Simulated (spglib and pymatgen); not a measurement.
Film: La(SiOs)2, I4/mmm (No. 139), a = b = 4.2328 Å, c = 10.0211 Å, α = β = γ = 90.00°.

Substrate: Ge, Fd-3m, origin choice 1 (No. 227), a = b = c = 5.6749 Å, α = β = γ = 90.00°; face (110).

**Question.** Find a small coincidence cell for low-index faces of La(SiOs)2 on Ge (110), and its misfit.

**Answer.** This is not unique; one that fits is lattice matching after Zur and McGill, cells up to 250 Å², about 3 % in length and 1 % in angle, strain as put on the film; geometry alone, chemistry at the interface ignored.

```
film face  film meshes  substrate meshes  area (Å²)  side 1 (Å)  side 2 (Å)  angle (°)  strain 1 (%)  strain 2 (%)
---------  -----------  ----------------  ---------  ----------  ----------  ---------  ------------  ------------
(001)             none                 –          –           –           –          –             –             –
(100)                5                 9      204.9        9.83       20.85       90.0          -1.9          -1.5
(110)             none                 –          –           –           –          –             –             –
(101)                8                 8      182.2       12.04       16.05       70.5          +1.2          -2.5
```

Ge: Coordinates from mp-32 of the Materials Project (computed, not measured).

Coordinates from mp-567203 of the Materials Project (computed, not measured). By spglib and pymatgen, symprec 0.01 Å.
